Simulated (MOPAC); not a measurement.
Input for MOPAC: PM3 on C2H6Ge (SMILES [CH3][Ge][CH3]), a point of a torsion scan.

```
PM3 1SCF PRECISE CHARGE=0 THREADS=1
C2H6Ge

C      1.50457393 1    -0.08187872 1     0.02180856 1
Ge     0.19358331 1     0.76721483 1    -1.28078969 1
C     -0.74196376 1    -0.98000244 1    -1.73436184 1
H      1.87330689 1    -1.04338888 1    -0.33121355 1
H      2.36116964 1     0.55831675 1     0.22984362 1
H      0.99283564 1    -0.25617722 1     0.96930953 1
H     -0.06139892 1    -1.62380944 1    -2.29181677 1
H     -1.63250096 1    -0.83426745 1    -2.34481482 1
H     -1.03452086 1    -1.51611433 1    -0.83245735 1
```

The log:

```
*******************************************************************************
 **                                                                           **
 **                              MOPAC v23.2.5                                **
 **                                                                           **
 *******************************************************************************
 ** MOPAC's Digital Object Identifier: https://doi.org/10.5281/zenodo.6511958 **
 **                                                                           **
 ** Please cite the open-source release paper for use of this MOPAC version:  **
 ** J. E. Moussa and J. J. P. Stewart (2026)                                  **
 ** MOPAC: An open-source semiempirical molecular orbital program             **
 ** J. Open Source Softw., 11(119), 8025, https://doi.org/10.21105/joss.08025 **
 *******************************************************************************

                              PM3 CALCULATION RESULTS

 *******************************************************************************
 *  PM3        - The PM3 Hamiltonian to be used
 *
 *
 *
 *                 CHARGE ON SYSTEM = 0
 *
 *
 *
 *  PRECISE    - TIGHTER CRITERIA TO BE USED
 *  1SCF       - DO 1 SCF AND THEN STOP
 *  THREADS=1  - MULTI-THREADING NOT USED
 *  T=         - A TIME OF 172800.0 SECONDS REQUESTED
 *  DUMP=N     - RESTART FILE WRITTEN EVERY 7200.0 SECONDS REQUESTED
 *******************************************************************************
PM3 1SCF PRECISE CHARGE=0 THREADS=1
 C2H6Ge

   ATOM   CHEMICAL          X               Y               Z
  NUMBER   SYMBOL      (ANGSTROMS)     (ANGSTROMS)     (ANGSTROMS)

     1       C          1.50457393  *  -0.08187872  *   0.02180856  *
     2      Ge          0.19358331  *   0.76721483  *  -1.28078969  *
     3       C         -0.74196376  *  -0.98000244  *  -1.73436184  *
     4       H          1.87330689  *  -1.04338888  *  -0.33121355  *
     5       H          2.36116964  *   0.55831675  *   0.22984362  *
     6       H          0.99283564  *  -0.25617722  *   0.96930953  *
     7       H         -0.06139892  *  -1.62380944  *  -2.29181677  *
     8       H         -1.63250096  *  -0.83426745  *  -2.34481482  *
     9       H         -1.03452086  *  -1.51611433  *  -0.83245735  *



          CARTESIAN COORDINATES

    NO.       ATOM           X           Y           Z

     1         C          1.5046     -0.0819      0.0218
     2        Ge          0.1936      0.7672     -1.2808
     3         C         -0.7420     -0.9800     -1.7344
     4         H          1.8733     -1.0434     -0.3312
     5         H          2.3612      0.5583      0.2298
     6         H          0.9928     -0.2562      0.9693
     7         H         -0.0614     -1.6238     -2.2918
     8         H         -1.6325     -0.8343     -2.3448
     9         H         -1.0345     -1.5161     -0.8325

  H: (PM3): J. J. P. STEWART, J. COMP. CHEM. 10, 209 (1989).
  C: (PM3): J. J. P. STEWART, J. COMP. CHEM. 10, 209 (1989).
 Ge: (PM3): J. J. P. STEWART, J. COMP. CHEM. 12, 320-341 (1991).

           Empirical Formula: C2 H6 Ge  =     9 atoms



      MOLECULAR POINT GROUP   :   C2


      RHF CALCULATION, NO. OF DOUBLY OCCUPIED LEVELS = 9


 -------------------------------------------------------------------------------
 PM3 1SCF PRECISE CHARGE=0 THREADS=1
 C2H6Ge



     1SCF WAS SPECIFIED, SO BFGS WAS NOT USED
     SCF FIELD WAS ACHIEVED


                              PM3 CALCULATION
                                                       MOPAC v23.2.5 Linux




          FINAL HEAT OF FORMATION =         30.09601 KCAL/MOL =     125.92172 KJ/MOL


          COSMO AREA              =        113.51 SQUARE ANGSTROMS
          COSMO VOLUME            =        103.73 CUBIC ANGSTROMS

          IONIZATION POTENTIAL    =          8.754423 EV
          HOMO LUMO ENERGIES (EV) =         -8.754 -0.593
          NO. OF FILLED LEVELS    =          9
          MOLECULAR WEIGHT        =        102.6594         POINT GROUP:  C2

          MOLECULAR DIMENSIONS (Angstroms)

            Atom       Atom       Distance
            H     8    H     5     4.95152
            H     4   Ge     2     2.28203
            H     7    H     6     2.13926


          SCF CALCULATIONS        =          1





   ATOM   CHEMICAL          X               Y               Z
  NUMBER   SYMBOL      (ANGSTROMS)     (ANGSTROMS)     (ANGSTROMS)

     1       C          1.50457393  *  -0.08187872  *   0.02180856  *
     2      Ge          0.19358331  *   0.76721483  *  -1.28078969  *
     3       C         -0.74196376  *  -0.98000244  *  -1.73436184  *
     4       H          1.87330689  *  -1.04338888  *  -0.33121355  *
     5       H          2.36116964  *   0.55831675  *   0.22984362  *
     6       H          0.99283564  *  -0.25617722  *   0.96930953  *
     7       H         -0.06139892  *  -1.62380944  *  -2.29181677  *
     8       H         -1.63250096  *  -0.83426745  *  -2.34481482  *
     9       H         -1.03452086  *  -1.51611433  *  -0.83245735  *

                             CARTESIAN COORDINATES

   1    C        1.504573930    -0.081878720     0.021808560
   2   Ge        0.193583310     0.767214830    -1.280789690
   3    C       -0.741963760    -0.980002440    -1.734361840
   4    H        1.873306890    -1.043388880    -0.331213550
   5    H        2.361169640     0.558316750     0.229843620
   6    H        0.992835640    -0.256177220     0.969309530
   7    H       -0.061398920    -1.623809440    -2.291816770
   8    H       -1.632500960    -0.834267450    -2.344814820
   9    H       -1.034520860    -1.516114330    -0.832457350


           Empirical Formula: C2 H6 Ge  =     9 atoms



      MOLECULAR POINT GROUP   :   C2


                  EIGENVALUES
 -29.22973 -26.86922 -13.95385 -13.55480 -13.50988 -12.92351 -12.88214  -9.79142
  -8.75442  -0.59271   1.42379   1.95610   4.83159   4.88155   4.91710   4.99422
   5.03102   5.03586


              NET ATOMIC CHARGES AND DIPOLE CONTRIBUTIONS

  ATOM NO.   TYPE          CHARGE      No. of ELECS.   s-Pop       p-Pop
    1          C          -0.456424        4.4564     1.21292     3.24350
    2         Ge           0.627241        3.3728     1.76718     1.60557
    3          C          -0.455961        4.4560     1.21264     3.24332
    4          H           0.047867        0.9521     0.95213
    5          H           0.049053        0.9509     0.95095
    6          H           0.045544        0.9545     0.95446
    7          H           0.046450        0.9535     0.95355
    8          H           0.048824        0.9512     0.95118
    9          H           0.047406        0.9526     0.95259
 DIPOLE           X         Y         Z       TOTAL
 POINT-CHG.    -0.518     3.570    -1.169     3.792
 HYBRID         0.533    -3.730     1.239     3.966
 SUM            0.015    -0.160     0.070     0.175


          ATOMIC ORBITAL ELECTRON POPULATIONS

     Atom    s        px        py        pz
    1  C   1.21292   1.09110   1.05288   1.09952
    2 Ge   1.76718   0.39985   0.87970   0.32602
    3  C   1.21264   1.05670   1.15752   1.02909
    4  H   0.95213
    5  H   0.95095
    6  H   0.95446
    7  H   0.95355
    8  H   0.95118
    9  H   0.95259

 **********************
 *                    *
 * JOB ENDED NORMALLY *
 *                    *
 **********************




 == MOPAC DONE ==
```

The run finished.

Cost: very roughly 0.06 core-seconds.
